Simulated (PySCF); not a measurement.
C2HF4 (SMILES F[C](F)C(F)F), doublet, at a GFN2-xTB geometry; MN15/pcseg-1 run with PySCF.

The PySCF input:
```python
from pyscf import gto, scf, dft

mol = gto.M(
    atom='''
F 
C  1 1.330247
F  2 1.323481 1 111.120697
C  2 1.496540 3 120.002356 1 141.936785
F  4 1.359305 2 112.074985 3 -40.893001
F  4 1.350710 5 105.833252 2 -121.298483
H  4 1.101853 6 108.656540 5 116.583598
''',
    basis='pcseg-1',
    spin=1,
    verbose=4,
)

mf = dft.UKS(mol)
mf.xc = 'mn15'
mf.kernel()
mf.analyze()
```

The log (banner, timings and long lists left out):

```
PySCF version 2.14.0

[INPUT] verbose = 4
[INPUT] num. atoms = 7
[INPUT] num. electrons = 49
[INPUT] charge = 0
[INPUT] spin (= nelec alpha-beta = 2S) = 1
[INPUT] symmetry False subgroup None
[INPUT] Mole.unit = angstrom
[INPUT] Symbol           X                Y                Z      unit          X                Y                Z       unit  Magmom
[INPUT]  1 F      0.000000000000   0.000000000000   0.000000000000 AA    0.000000000000   0.000000000000   0.000000000000 Bohr   0.0
[INPUT]  2 C      1.330247000000   0.000000000000   0.000000000000 AA    2.513802508024   0.000000000000   0.000000000000 Bohr   0.0
[INPUT]  3 F      1.807141932892   0.000000000000   1.234574088641 AA    3.415003321383   0.000000000000   2.333006908015 Bohr   0.0
[INPUT]  4 C      2.012444118280   0.799030267242  -1.065734345624 AA    3.802968224540   1.509948370325  -2.013946034772 Bohr   0.0
[INPUT]  5 F      2.417897271998   2.014600333190  -0.612184747525 AA    4.569163641408   3.807042880186  -1.156861510457 Bohr   0.0
[INPUT]  6 F      3.129433251548   0.176833320767  -1.501192426337 AA    5.913771770532   0.334166545947  -2.836842546049 Bohr   0.0
[INPUT]  7 H      1.335932256649   0.949257635793  -1.922380989474 AA    2.524546086038   1.793836953301  -3.632773577177 Bohr   0.0

nuclear repulsion = 252.671809158657
number of shells = 20
number of NR pGTOs = 157
number of NR cGTOs = 89
basis = pcseg-1
ecp = {}

******** <class 'pyscf.dft.uks.UKS'> ********
method = UKS
initial guess = minao
damping factor = 0
level_shift factor = 0
DIIS = <class 'pyscf.scf.diis.CDIIS'>
diis_start_cycle = 1
diis_space = 8
diis_damp = 0
SCF conv_tol = 1e-09
SCF conv_tol_grad = None
SCF max_cycles = 50
direct_scf = True
direct_scf_tol = 1e-13
number electrons alpha = 25  beta = 24
XC library pyscf.dft.libxc version 7.1.2
    S. Lehtola, C. Steigemann, M. J. T. Oliveira, and M. A. L. Marques,  SoftwareX 7, 1–5 (2018)
XC functionals = mn15
    H. S. Yu, X. He, S. L. Li, and D. G. Truhlar,  Chem. Sci. 7, 5032–5051 (2016)
    H. S. Yu, X. He, S. L. Li, and D. G. Truhlar,  Chem. Sci. 7, 5032–5051 (2016)
radial grids:
    Treutler-Ahlrichs [JCP 102, 346 (1995); DOI:10.1063/1.469408] (M4) radial grids

becke partition: Becke, JCP 88, 2547 (1988); DOI:10.1063/1.454033
pruning grids: <function nwchem_prune>
grids dens level: 3
symmetrized grids: False
atomic radii adjust function: <function treutler_atomic_radii_adjust>
small_rho_cutoff = 0
Set gradient conv threshold to 3.16228e-05
tot grids = 95096
init E= -476.416844767421

cycle= 1 E= -475.457171209998  delta_E= 0.96  |g|= 0.674  |ddm|= 1.93
cycle= 2 E= -475.302980557017  delta_E= 0.154  |g|= 0.996  |ddm|= 0.984
cycle= 3 E= -475.626619344596  delta_E= -0.324  |g|= 0.0517  |ddm|= 0.58
cycle= 4 E= -475.627635931699  delta_E= -0.00102  |g|= 0.0206  |ddm|= 0.0561
cycle= 5 E= -475.627838428286  delta_E= -0.000202  |g|= 0.0105  |ddm|= 0.0252
cycle= 6 E= -475.627885733093  delta_E= -4.73e-05  |g|= 0.00302  |ddm|= 0.0106
cycle= 7 E= -475.627894211156  delta_E= -8.48e-06  |g|= 0.00101  |ddm|= 0.00622
cycle= 8 E= -475.627895048545  delta_E= -8.37e-07  |g|= 0.00056  |ddm|= 0.00211
cycle= 9 E= -475.627895171983  delta_E= -1.23e-07  |g|= 0.000122  |ddm|= 0.000567
cycle= 10 E= -475.627895182878  delta_E= -1.09e-08  |g|= 3.21e-05  |ddm|= 0.000259
cycle= 11 E= -475.627895183345  delta_E= -4.68e-10  |g|= 2.11e-05  |ddm|= 5.69e-05
Extra cycle  E= -475.62789518333  delta_E= 1.52e-11  |g|= 2.57e-05  |ddm|= 3.33e-05
converged SCF energy = -475.62789518333  <S^2> = 0.75236632  2S+1 = 2.0023649
**** SCF Summaries ****
Total Energy =                        -475.627895183330111
Nuclear Repulsion Energy =             252.671809158656714
One-electron Energy =                -1161.797461004840443
Two-electron Energy =                  433.497756662853533
Two-electron Coulomb Energy =          486.152981314978376
DFT Exchange-Correlation Energy =      -52.655224652124865
**** MO energy ****
                             alpha | beta                alpha | beta
MO #1   energy= -24.3389836057704  | -24.3360396372519  occ= 1 | 1
MO #2   energy= -24.3373100273691  | -24.3344804656221  occ= 1 | 1
MO #3   energy= -24.3082740532646  | -24.3077873540314  occ= 1 | 1
MO #4   energy= -24.3070444205789  | -24.3061045684514  occ= 1 | 1
MO #5   energy= -10.2531207507271  | -10.2532921844385  occ= 1 | 1
MO #6   energy= -10.2439946410827  | -10.233991975869   occ= 1 | 1
MO #7   energy= -1.36027773751143  | -1.35261922601233  occ= 1 | 1
MO #8   energy= -1.32921801651391  | -1.3273757513658   occ= 1 | 1
MO #9   energy= -1.29638761801457  | -1.29080328269811  occ= 1 | 1
MO #10  energy= -1.26337097994631  | -1.26173299765873  occ= 1 | 1
MO #11  energy= -0.849530196869236 | -0.831341969567625 occ= 1 | 1
MO #12  energy= -0.732969550662628 | -0.722961949597046 occ= 1 | 1
MO #13  energy= -0.668406072809192 | -0.66205040366133  occ= 1 | 1
MO #14  energy= -0.663195048679561 | -0.656353576991473 occ= 1 | 1
MO #15  energy= -0.639005871301205 | -0.626206276330846 occ= 1 | 1
MO #16  energy= -0.621746407752201 | -0.618642405209575 occ= 1 | 1
MO #17  energy= -0.602304503649406 | -0.578300091464205 occ= 1 | 1
MO #18  energy= -0.554409922631842 | -0.551719719241796 occ= 1 | 1
MO #19  energy= -0.537140967861224 | -0.518368431750378 occ= 1 | 1
MO #20  energy= -0.509506347484986 | -0.506300135966181 occ= 1 | 1
MO #21  energy= -0.505159666110029 | -0.502081280461412 occ= 1 | 1
MO #22  energy= -0.492684498837773 | -0.486679806594615 occ= 1 | 1
MO #23  energy= -0.479711069398371 | -0.478162132124397 occ= 1 | 1
MO #24  energy= -0.434112072982048 | -0.426715138919497 occ= 1 | 1
MO #25  energy= -0.290838792634131 | -0.0633426215724016 occ= 1 | 0
MO #26  energy= 0.082617450229578  | 0.0844174487610876 occ= 0 | 0
MO #27  energy= 0.113362237033134  | 0.131067309889276  occ= 0 | 0
MO #28  energy= 0.130781179596597  | 0.139052414294794  occ= 0 | 0
MO #29  energy= 0.216028138965563  | 0.23176985970435   occ= 0 | 0
MO #30  energy= 0.26327354828993   | 0.268611159964081  occ= 0 | 0
MO #31  energy= 0.287236588778703  | 0.29477806830895   occ= 0 | 0
MO #32  energy= 0.397469024447384  | 0.424567029424058  occ= 0 | 0
MO #33  energy= 0.424122300177215  | 0.434667262882645  occ= 0 | 0

To work with the spin densities directly, `use mulliken_meta_spin()` only printing them here.

 ** Mulliken spin pop alpha/beta on meta-lowdin orthogonal AOs **
 ** Mulliken Spin Density (per AO)  **
spin_pop of  0 F 1s       -0.00000
spin_pop of  0 F 2s        0.00071
spin_pop of  0 F 3s        0.00017
spin_pop of  0 F 2px      -0.01112
spin_pop of  0 F 2py       0.07701
spin_pop of  0 F 2pz       0.00448
spin_pop of  0 F 3px       0.00006
spin_pop of  0 F 3py       0.00074
spin_pop of  0 F 3pz       0.00015
spin_pop of  0 F 3dxy     -0.00011
spin_pop of  0 F 3dyz      0.00001
spin_pop of  0 F 3dz^2    -0.00000
spin_pop of  0 F 3dxz     -0.00005
spin_pop of  0 F 3dx2-y2   -0.00003
spin_pop of  1 C 1s       -0.00000
spin_pop of  1 C 2s        0.09970
spin_pop of  1 C 3s        0.00333
spin_pop of  1 C 2px       0.02994
spin_pop of  1 C 2py       0.62514
spin_pop of  1 C 2pz       0.05288
spin_pop of  1 C 3px       0.00029
spin_pop of  1 C 3py       0.00046
spin_pop of  1 C 3pz       0.00032
spin_pop of  1 C 3dxy     -0.00015
spin_pop of  1 C 3dyz      0.00005
spin_pop of  1 C 3dz^2    -0.00006
spin_pop of  1 C 3dxz      0.00023
spin_pop of  1 C 3dx2-y2   -0.00030
spin_pop of  2 F 1s       -0.00000
spin_pop of  2 F 2s        0.00067
spin_pop of  2 F 3s        0.00019
spin_pop of  2 F 2px      -0.00027
spin_pop of  2 F 2py       0.07582
spin_pop of  2 F 2pz      -0.00632
spin_pop of  2 F 3px       0.00011
spin_pop of  2 F 3py       0.00100
spin_pop of  2 F 3pz       0.00010
spin_pop of  2 F 3dxy     -0.00002
spin_pop of  2 F 3dyz     -0.00010
spin_pop of  2 F 3dz^2    -0.00005
spin_pop of  2 F 3dxz     -0.00004
spin_pop of  2 F 3dx2-y2   -0.00001
spin_pop of  3 C 1s        0.00000
spin_pop of  3 C 2s       -0.00407
spin_pop of  3 C 3s        0.00017
spin_pop of  3 C 2px       0.00196
spin_pop of  3 C 2py      -0.00620
spin_pop of  3 C 2pz       0.00521
spin_pop of  3 C 3px      -0.00013
spin_pop of  3 C 3py       0.00049
spin_pop of  3 C 3pz       0.00004
spin_pop of  3 C 3dxy      0.00016
spin_pop of  3 C 3dyz      0.00006
spin_pop of  3 C 3dz^2     0.00013
spin_pop of  3 C 3dxz      0.00023
spin_pop of  3 C 3dx2-y2    0.00051
spin_pop of  4 F 1s       -0.00000
spin_pop of  4 F 2s        0.00199
spin_pop of  4 F 3s        0.00014
spin_pop of  4 F 2px       0.01235
spin_pop of  4 F 2py       0.01462
spin_pop of  4 F 2pz       0.00099
spin_pop of  4 F 3px      -0.00000
spin_pop of  4 F 3py       0.00002
spin_pop of  4 F 3pz       0.00001
spin_pop of  4 F 3dxy     -0.00001
spin_pop of  4 F 3dyz      0.00000
spin_pop of  4 F 3dz^2     0.00000
spin_pop of  4 F 3dxz      0.00000
spin_pop of  4 F 3dx2-y2    0.00000
spin_pop of  5 F 1s       -0.00000
spin_pop of  5 F 2s        0.00140
spin_pop of  5 F 3s        0.00004
spin_pop of  5 F 2px       0.01125
spin_pop of  5 F 2py       0.00039
spin_pop of  5 F 2pz       0.00067
spin_pop of  5 F 3px      -0.00001
spin_pop of  5 F 3py      -0.00000
spin_pop of  5 F 3pz       0.00001
spin_pop of  5 F 3dxy      0.00002
spin_pop of  5 F 3dyz      0.00001
spin_pop of  5 F 3dz^2     0.00000
spin_pop of  5 F 3dxz     -0.00000
spin_pop of  5 F 3dx2-y2    0.00001
spin_pop of  6 H 1s        0.00234
spin_pop of  6 H 2s        0.00023
spin_pop of  6 H 2px       0.00000
spin_pop of  6 H 2py       0.00001
spin_pop of  6 H 2pz       0.00002
 ** Mulliken Spin Density (per atom)  **
spin density of  0 F =      0.07202
spin density of  1 C =      0.81182
spin density of  2 F =      0.07110
spin density of  3 C =     -0.00143
spin density of  4 F =      0.03011
spin density of  5 F =      0.01379
spin density of  6 H =      0.00260
 ** Mulliken pop alpha/beta on meta-lowdin orthogonal AOs **
 ** Mulliken pop       alpha | beta **
In total            25.00000 | 24.00000
 ** Mulliken atomic charges   ( Nelec_alpha | Nelec_beta ) **
charge of  0F =     -0.23725  (     4.65463      4.58262 )
charge of  1C =      0.46764  (     3.17209      2.36027 )
charge of  2F =     -0.22439  (     4.64774      4.57665 )
charge of  3C =      0.45278  (     2.77290      2.77432 )
charge of  4F =     -0.29457  (     4.66234      4.63223 )
charge of  5F =     -0.28883  (     4.65131      4.63752 )
charge of  6H =      0.12463  (     0.43898      0.43639 )
Dipole moment(X, Y, Z, Debye): -1.09707, -0.16128, -1.10112
```
